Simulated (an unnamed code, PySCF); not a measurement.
Isomers of CH5BOS: 1 is CB(O)S, 2 is COBS; one conformer of each (the lowest of an xTB search), B3LYP-D3(BJ)/def2-TZVP minima.
Isomer 1 (charge 0, multiplicity 1, Z-matrix in Å and degrees):
```
B
O 1 1.3619
H 2 0.9631 1 115.71
C 1 1.5669 2 119.12 3 179.87
H 4 1.0908 1 111.46 2 1.11
H 4 1.0933 5 108.33 1 -122.66
H 4 1.0935 5 108.24 6 -115.01
S 1 1.8361 2 118.20 3 -0.04
H 8 1.3415 1 97.19 2 -179.99
```
Isomer 2 (charge 0, multiplicity 1):
```csv
atom,x (Å),y (Å),z (Å)
C,-1.2813,-0.6123,0.2604
O,-0.6155,0.5868,0.6507
B,0.6703,0.8435,0.3445
S,1.6774,-0.3420,-0.6087
H,-1.3023,-0.7046,-0.8275
H,-0.7823,-1.4858,0.6853
H,-2.2997,-0.5583,0.6384
H,1.1398,1.8713,0.7132
H,2.7935,0.4015,-0.6063
```

No zero-point or thermal terms.

Cores are frozen in the correlated methods. Rows in 6-31G* carry no dispersion term and start afresh at each structure (6-31G* with six Cartesian d functions).

Run with the unnamed code (Gaussian basis) for Hartree–Fock, density functionals and correlated methods; PySCF for 6-31G* rows, the dispersion terms. Each number belongs to the level named beside it.

```csv
level,electronic energy of isomer 2 less that of isomer 1 (kJ/mol)
HF/6-31G*,68.5
HF/cc-pV(D+d)Z,89.6
HF/cc-pV(T+d)Z,86.2
PBE-D4/def2-TZVPP,94.9
revPBE-D3(BJ)/def2-TZVPP,94.5
B97M-V/def2-TZVPP,?
CAM-B3LYP-D4/def2-TZVPP,90.9
B2PLYP-D4/def2-TZVPP,92.5
SCS-MP2/cc-pV(T+d)Z,91.8
```

Question: Complete the blanks.

Answer: 
- B97M-V/def2-TZVPP, electronic energy of isomer 2 less that of isomer 1 (kJ/mol): 100.7

The unnamed code is a quantum-chemistry and plane-wave program.
